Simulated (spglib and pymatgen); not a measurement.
**YGaPt in Pnma**

Space group Pnma (No. 62); a = 6.959 Å, b = 4.415 Å, c = 7.597 Å, α = β = γ = 90.00°

```csv
atom,site,symmetry,x,y,z
Y,4c,.m.,0.0119,0.7500,0.2994
Ga,4c,.m.,0.3235,0.2500,0.4219
Pt,4c,.m.,0.2183,0.2500,0.0944
```

In the conventional cell, repeated periodically, the Y atom at (0.0119, 0.7500, 0.2994) of the first cell is removed; no atom relaxes.

### Question
Give the symmetry of the changed crystal and its independent sites.

### Answer
Monoclinic, point group m (order 2, from 8), Pearson symbol mP11. (No energy is implied.) Sites in one of the equivalent settings:

Space group Pm (No. 6); a = 6.9593 Å, b = 4.4151 Å, c = 7.5969 Å, α = β = γ = 90.00°

| atom | site | symmetry | x | y | z |
|---|---|---|---|---|---|
| Y | 1a | m | 0.9881 | 0.0000 | 0.7006 |
| Y | 1b | m | 0.5119 | 0.5000 | 0.2006 |
| Y | 1a | m | 0.4881 | 0.0000 | 0.7994 |
| Ga | 1a | m | 0.3235 | 0.0000 | 0.4219 |
| Ga | 1b | m | 0.6765 | 0.5000 | 0.5781 |
| Ga | 1b | m | 0.1765 | 0.5000 | 0.9219 |
| Ga | 1a | m | 0.8235 | 0.0000 | 0.0781 |
| Pt | 1a | m | 0.2183 | 0.0000 | 0.0944 |
| Pt | 1b | m | 0.7817 | 0.5000 | 0.9056 |
| Pt | 1b | m | 0.2817 | 0.5000 | 0.5944 |
| Pt | 1a | m | 0.7183 | 0.0000 | 0.4056 |

Coordinates from mp-1103353 of the Materials Project (computed, not measured). By spglib and pymatgen, symprec 0.01 Å.
